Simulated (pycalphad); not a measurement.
All values are pycalphad results on the COST 507 light-alloy database (1999) (1 atm), not direct measurements. These are 1990s assessments: newer ones move some temperatures and phases. Amounts are mole fractions of atoms.

Q: Give the equilibrium state of Al-71.95Ti (wt.%) at 1200 K.

A: ALM_D019, fraction 0.732, with 74.4 Ti wt.%; ALTI, fraction 0.268, with 65.0 Ti wt.%.

Q: Give the equilibrium state of Al-71.95Ti (wt.%) at 1400 K.

A: hcp, fraction 0.983, with 72.1 Ti wt.%; ALTI, fraction 0.017, with 65.4 Ti wt.%.

Database names, with the compositions (at.%) that they take in these runs: ALTI: Ti 50-52 Al 48-50; ALM_D019: Ti 60-68 Al 32-40.
